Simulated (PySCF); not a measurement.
Gas-phase reaction: WO2F2 + FO = WO3 + 3 F

Computed with PySCF (xtb for GFN2) and rigid-rotor harmonic-oscillator thermochemistry at 1 bar. † marks an energy on the PBE0/def2-TZVP geometry and frequencies; other levels use their own. CCSD(T) freezes the core. Open shells (unrestricted): FO (multiplicity 2, electronic degeneracy 4), F (multiplicity 2, electronic degeneracy 6); the rest are closed-shell singlets. GFN2 has no spin-polarisation term. Spin-orbit splitting is ignored; it lowers the true energy and changes the entropy of FO, F. W: scalar-relativistic def2 core potential, no spin-orbit coupling. WO2F2: computed as isolated molecules; such fragments, hydroxides, amides, oligomers or adducts are transient or little studied in the gas. CCSD(T) isn't extrapolated to the basis-set limit; its ΔH°(298 K) is 735.0 kJ in def2-SVP and 778.4 kJ in def2-TZVPP. The harmonic model lacks anharmonicity and excited electronic states, which grow with temperature; levels with a mode under 35 cm⁻¹ are left out. Warning, large T1 diagnostic: WO2F2, WO3 (CCSD(T)/def2-TZVPP†). Warning, point group unlike the PBE0 one: WO2F2 (GFN2-xTB).

ΔH° and ΔS° at 298 K: CCSD(T)/def2-TZVPP† 778 kJ, 232 J/K; GFN2-xTB 803 kJ, 231 J/K; PBE/def2-SVP 899 kJ, 229 J/K; PBE/def2-TZVP† 873 kJ, 232 J/K; PBE0/def2-QZVP† 812 kJ, 232 J/K; PBE0/def2-SVP† 817 kJ, 232 J/K.

Problem. With the heat capacities included, give log10 K (1 bar) at 600, 800, 1000, 1400, 1800 K from CCSD(T)/def2-TZVPP†, GFN2-xTB, PBE/def2-SVP, PBE/def2-TZVP†, PBE0/def2-QZVP†, PBE0/def2-SVP†.

Solution. 
| T (K) | CCSD(T)/def2-TZVPP† | GFN2-xTB | PBE/def2-SVP | PBE/def2-TZVP† | PBE0/def2-QZVP† | PBE0/def2-SVP† |
|---|---|---|---|---|---|---|
| 600 | -55.5 | -57.7 | -66.2 | -63.7 | -58.5 | -58.9 |
| 800 | -38.5 | -40.2 | -46.6 | -44.7 | -40.8 | -41.1 |
| 1000 | -28.3 | -29.7 | -34.8 | -33.2 | -30.1 | -30.4 |
| 1400 | -16.6 | -17.6 | -21.3 | -20.2 | -17.9 | -18.1 |
| 1800 | -10.2 | -10.9 | -13.8 | -12.9 | -11.1 | -11.3 |
